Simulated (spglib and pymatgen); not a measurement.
CsTiCl₃: one structure

A powder of CsTiCl$_{3}$ is hexagonal.

Simulated powder pattern, Co Kα, λ = 1.79026 Å (kinematic, ideal powder, no thermal factors, no anomalous dispersion; the 18 strongest lines at most, above 1 %, up to 2θ = 90°):

```csv
2θ (°),I/Imax (%)
23.75,49
28.00,49
32.44,8.7
35.18,17
37.03,100
38.89,17
47.06,14
48.60,29
49.54,10
57.02,15
57.86,25
63.43,7.7
64.34,19
69.56,12
70.72,14
71.93,5.6
78.86,6.7
79.58,5.5
```

Index the lines and give the lattice centring and cell parameters.

Centring P, a = b = 7.4012 Å, c = 5.9238 Å, α = β = 90.00°, γ = 120.00°. Lines: 23.75° (1 0 -1 1), 28.00° (1 1 -2 0), 32.44° (2 0 -2 0), 35.18° (0002), 37.03° (2 0 -2 1), 38.89° (1 0 -1 2), 47.06° (2 1 -3 1), 48.60° (2 0 -2 2), 49.54° (3 0 -3 0), 57.02° (2 1 -3 2), 57.86° (2 2 -4 0), 63.43° (3 1 -4 1), 64.34° (2 0 -2 3), 69.56° (2 2 -4 2), 70.72° (4 0 -4 1), 71.93° (3 1 -4 2), 78.86° (4 0 -4 2), 79.58° (4 1 -5 0). The structure behind the pattern has space group P6₃/mmc (No. 194); the lines alone need not fix it.

The structure is the DFT-relaxed one (GGA, GGA+U or r2SCAN) of Materials Project entry mp-28283. (spglib and pymatgen; tolerance 0.01 Å.)
